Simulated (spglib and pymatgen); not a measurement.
```cif
data_Ge20Ho10Ir8
_chemical_formula_sum 'Ho10 Ge20 Ir8'
_space_group_name_H-M_alt 'P4/mbm'
_space_group_IT_number 127
_space_group_name_Hall '-P 4 2ab'
_cell_length_a 12.92457
_cell_length_b 12.92457
_cell_length_c 4.30216
_cell_angle_alpha 90.000
_cell_angle_beta 90.000
_cell_angle_gamma 90.000
loop_
_atom_site_label
_atom_site_type_symbol
_atom_site_symmetry_multiplicity
_atom_site_Wyckoff_symbol
_atom_site_fract_x
_atom_site_fract_y
_atom_site_fract_z
_atom_site_occupancy
Ho1 Ho 2 a 0.00000 0.00000 0.00000 1
Ho2 Ho 4 h 0.17330 0.32670 0.50000 1
Ho3 Ho 4 h 0.38471 0.11529 0.50000 1
Ge1 Ge 4 g 0.06719 0.43281 0.00000 1
Ge2 Ge 8 i 0.20033 0.16432 0.00000 1
Ge3 Ge 8 j 0.00542 0.15588 0.50000 1
Ir1 Ir 8 i 0.01963 0.24561 0.00000 1
```

How many optical modes are there at Γ, of which symmetry, and which show in IR and Raman spectra?

Point group 4/mmm, 38 atoms in the primitive cell, 114 modes. Γ = 9A1g + 9A2g + 9B1g + 9B2g + 9Eg + 4A1u + 7A2u + 6B1u + 3B2u + 20Eu. Acoustic: A2u + Eu. IR active: 6A2u + 19Eu. Raman active: 9A1g + 9B1g + 9B2g + 9Eg. Silent: 9A2g + 4A1u + 6B1u + 3B2u. (Labels as in phonopy's character tables, standard setting.)

Coordinates from mp-643659 of the Materials Project (computed, not measured). (spglib and pymatgen; tolerance 0.01 Å.)
